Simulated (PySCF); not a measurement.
Gas-phase reaction: SiF₄ + 2 ClF ⇌ SiCl₂F₂ + 2 F₂

Computed with PySCF (xtb for GFN2) and rigid-rotor harmonic-oscillator thermochemistry at 1 bar. † marks an energy on the PBE0/def2-TZVP geometry and frequencies; other levels use their own. MP2 and CCSD(T) freeze the core. All species are closed-shell singlets. MP2 isn't extrapolated to the basis-set limit. CCSD(T) isn't extrapolated to the basis-set limit.

```
level                ΔH°(298 K), kJ
-------------------  --------------
CCSD(T)/def2-SVP†               [?]
CCSD(T)/def2-TZVPP†             577
GFN2-xTB                        [?]
HF/def2-TZVP†                   [?]
MP2/def2-SVP†                   535
PBE0/def2-SVP†                  493
LDA/def2-TZVP†                  [?]
ωB97M-V/def2-TZVP†              578
ωB97X-V/def2-TZVP†              569
```

Question: Fill in the missing entries.

Answer: 
- CCSD(T)/def2-SVP†, ΔH°(298 K), kJ: 507
- GFN2-xTB, ΔH°(298 K), kJ: 537
- HF/def2-TZVP†, ΔH°(298 K), kJ: 657
- LDA/def2-TZVP†, ΔH°(298 K), kJ: 573
